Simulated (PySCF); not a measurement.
CH₃BrF₂Si. Atoms are numbered in the order given.

```xyz
8

C     -1.5803    -1.6151     0.0000
Si     0.0689    -0.8044     0.0000
F      0.9274    -1.2500     1.2896
F      0.9274    -1.2500    -1.2896
Br    -0.0686     1.3947     0.0000
H     -2.1557    -1.3255     0.8922
H     -2.1557    -1.3255    -0.8922
H     -1.4627    -2.7105     0.0000
```

Coordinates come from a r2SCAN-D4/def2-SVP optimisation.

These are TDA-M06-2X/def2-SVPD (PySCF) values and carry that method's errors.

Vertical excitations. Gas-phase values at a fixed geometry. State labels are in the subgroup Cs.

Computed lowest excited states:
```
state  symmetry  energy (eV)  λ (nm)      f                                                                      main pairs
-----  --------  -----------  ------  -----  ------------------------------------------------------------------------------
S1           A'         7.69     161  0.064                                                HOMO→LUMO 67 %, HOMO→LUMO+1 17 %
S2           A"         7.72     161  0.033                                            HOMO−1→LUMO 67 %, HOMO−1→LUMO+1 17 %
S3           A'         8.65     143  0.057            HOMO→LUMO+1 40 %, HOMO→LUMO 26 %, HOMO→LUMO+6 16 %, HOMO→LUMO+4 13 %
S4           A"         8.65     143  0.004                                              HOMO→LUMO+5 73 %, HOMO→LUMO+2 15 %
S5           A"         8.73     142  0.043    HOMO−1→LUMO+1 35 %, HOMO−1→LUMO+4 24 %, HOMO−1→LUMO 23 %, HOMO−1→LUMO+6 10 %
S6           A'         8.97     138  0.008                                          HOMO−1→LUMO+5 56 %, HOMO−1→LUMO+2 11 %
S7           A'         9.16     135  0.128                                              HOMO−2→LUMO 61 %, HOMO→LUMO+6 22 %
S8           A"         9.21     135  0.007  HOMO−1→LUMO+6 40 %, HOMO−1→LUMO+3 17 %, HOMO−1→LUMO+4 17 %, HOMO−1→LUMO+8 14 %
S9           A"         9.36     132  0.002                                              HOMO→LUMO+2 71 %, HOMO→LUMO+5 14 %
S10          A'         9.40     132  0.014            HOMO→LUMO+1 34 %, HOMO→LUMO+4 30 %, HOMO→LUMO+6 9 %, HOMO→LUMO+3 6 %
T1           A'         7.25     171      0                              HOMO→LUMO 57 %, HOMO→LUMO+1 19 %, HOMO→LUMO+7 10 %
T2           A"         7.30     170      0                        HOMO−1→LUMO 56 %, HOMO−1→LUMO+1 20 %, HOMO−1→LUMO+7 10 %
T3           A'         8.29     150      0                         HOMO−1→LUMO+5 42 %, HOMO−2→LUMO 16 %, HOMO−1→LUMO+2 8 %
T4           A'         8.47     146      0            HOMO→LUMO 33 %, HOMO→LUMO+1 26 %, HOMO→LUMO+6 19 %, HOMO→LUMO+4 16 %
```
Triplets are in the Tamm–Dancoff approximation.
